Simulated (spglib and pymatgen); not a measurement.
# Cu3P: one structure

```yaml
crystal:
  lattice:
    - [6.89607, 0.00000, 0.00000]
    - [-3.44804, 5.97217, 0.00000]
    - [0.00000, 0.00000, 7.13933]
  atoms:
    - { symbol: Cu, position: [0.00000, 0.61633, 0.92811] }
    - { symbol: Cu, position: [0.38367, 0.00000, 0.42811] }
    - { symbol: Cu, position: [0.38367, 0.38367, 0.92811] }
    - { symbol: Cu, position: [0.00000, 0.38367, 0.42811] }
    - { symbol: Cu, position: [0.61633, 0.00000, 0.92811] }
    - { symbol: Cu, position: [0.61633, 0.61633, 0.42811] }
    - { symbol: Cu, position: [0.66667, 0.33333, 0.68753] }
    - { symbol: Cu, position: [0.33333, 0.66667, 0.18753] }
    - { symbol: Cu, position: [0.33333, 0.66667, 0.68753] }
    - { symbol: Cu, position: [0.66667, 0.33333, 0.18753] }
    - { symbol: Cu, position: [0.00000, 0.00000, 0.82765] }
    - { symbol: Cu, position: [0.00000, 0.00000, 0.32765] }
    - { symbol: Cu, position: [0.00000, 0.27316, 0.07767] }
    - { symbol: Cu, position: [0.72684, 0.00000, 0.57767] }
    - { symbol: Cu, position: [0.72684, 0.72684, 0.07767] }
    - { symbol: Cu, position: [0.00000, 0.72684, 0.57767] }
    - { symbol: Cu, position: [0.27316, 0.00000, 0.07767] }
    - { symbol: Cu, position: [0.27316, 0.27316, 0.57767] }
    - { symbol: P, position: [0.00000, 0.33100, 0.75139] }
    - { symbol: P, position: [0.66900, 0.00000, 0.25139] }
    - { symbol: P, position: [0.66900, 0.66900, 0.75139] }
    - { symbol: P, position: [0.00000, 0.66900, 0.25139] }
    - { symbol: P, position: [0.33100, 0.00000, 0.75139] }
    - { symbol: P, position: [0.33100, 0.33100, 0.25139] }
```

Compute the reciprocal basis b1, b2, b3 (a_i·b_j = 2π δ_ij).

rows in 1/Å:
```
0.9111  0.5260  0.0000
0.0000  1.0521  0.0000
0.0000  0.0000  0.8801
```

Zone volume 0.8436 Å⁻³.

Reduce the Γ-centred 8×8×6 Monkhorst–Pack mesh by symmetry and time reversal: how many points are left?

40 of 384.

Coordinates from mp-7463 of the Materials Project (computed, not measured). Worked out with spglib and pymatgen to 0.01 Å.
